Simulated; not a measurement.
# Step by step: energy of one form of BN over another

We look at the energy of one form of BN over another. The value is E(A) − E(B), in meV per atom.

A: BN (P4₂/mnm), 8 atoms in the cell; this is a structure built by hand that this text hasn't matched to a measured one.
```
BN
1.0
    0.00000     0.00000     2.54965
    4.42326     0.00000     0.00000
    0.00000     4.42326     0.00000
B N
4 4
Cartesian
  0.77082   0.77082   0.00000
  3.65244   3.65244   0.00000
  1.44081   2.98246   1.27482
  2.98246   1.44081   1.27482
  0.82879   3.59447   0.00000
  3.59447   0.82879   0.00000
  3.04042   3.04042   1.27482
  1.38284   1.38284   1.27482
```

B: BN (zinc blende, F-43m), 2 atoms in the cell. Conventional cell: a = b = c = 3.6247 Å, α = β = γ = 90.00°.

The program with PAW potentials; structures come from PBE relaxations, nuclei static, no net charge. The program runs with its default PAW set. Other levels take these structures. The lattices are those relaxed with PBE, so at other levels the solids can be strained, which adds to the spread. A dispersion term (D3(BJ), or D4 for r2SCAN) was computed beside these levels and is taken off wherever the name lacks it. No phonons were computed, so the higher form may be unstable once its symmetry is let go.

Total energies of the cells in eV, at zero smearing width. They compare only within one column; the weights balance every element.

| cell | atoms | weight | r2SCAN | LDA |
|---|---|---|---|---|
| A: BN (P4₂/mnm) | 8 | +1 | -2175.13962 | -2104.84344 |
| B: BN (zinc blende) | 2 | −4 | -544.00445 | -526.44957 |

r2SCAN: (-2175.13962) − 4 × (-544.00445) = 0.878 eV; dividing by 8 atoms gives 110 meV/atom.

LDA: (-2104.84344) − 4 × (-526.44957) = 0.955 eV; dividing by 8 atoms gives 119 meV/atom.

What follows from the r2SCAN value: Against the thermal energy at 300 K, k_BT = 25.9 meV, the difference of 109.8 meV per atom is 4.2 k_BT. To turn the order at 1000 K, where k_BT = 86.2 meV, the higher one would need 1.3 k_B per atom more entropy.
